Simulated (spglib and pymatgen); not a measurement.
Simulated powder pattern, Fe Kα, λ = 1.93735 Å (kinematic, ideal powder, no thermal factors, no anomalous dispersion; the 14 strongest lines at most, above 1 %, up to 2θ = 90°):

```
2θ (°)  I/Imax (%)
------  ----------
7.02           1.8
35.21          5.6
35.64          2.7
45.80          2.4
50.65           52
50.97          100
63.47          2.6
74.45           18
75.47          7.9
85.12          1.4
85.37          1.4
86.11          1.3
88.44          1.2
```

Q: Pick the candidate that matches the pattern.
(A) Ta3Ru, Fm-3m (No. 225), a = b = c = 6.4366 Å, α = β = γ = 90.00°
(B) TaC, Fm-3m (No. 225), a = b = c = 4.4678 Å, α = β = γ = 90.00°
(C) Ta3Ru2, P4/mmm (No. 123), a = b = 3.2024 Å, c = 15.8271 Å, α = β = γ = 90.00°
(D) TaS2, R3m, hexagonal axes (No. 160), a = b = 3.3376 Å, c = 18.9852 Å, α = β = 90.00°, γ = 120.00°

A: C, Ta3Ru2, P4/mmm (No. 123), a = b = 3.2024 Å, c = 15.8271 Å, α = β = γ = 90.00°

Other candidates: Ta3Ru, DFT-relaxed, Materials Project mp-977390; TaS2, DFT-relaxed, Materials Project mp-10014; TaC, DFT-relaxed, Materials Project mp-1086.

Structure: Materials Project mp-1218044, relaxed with DFT. By spglib and pymatgen, symprec 0.01 Å.
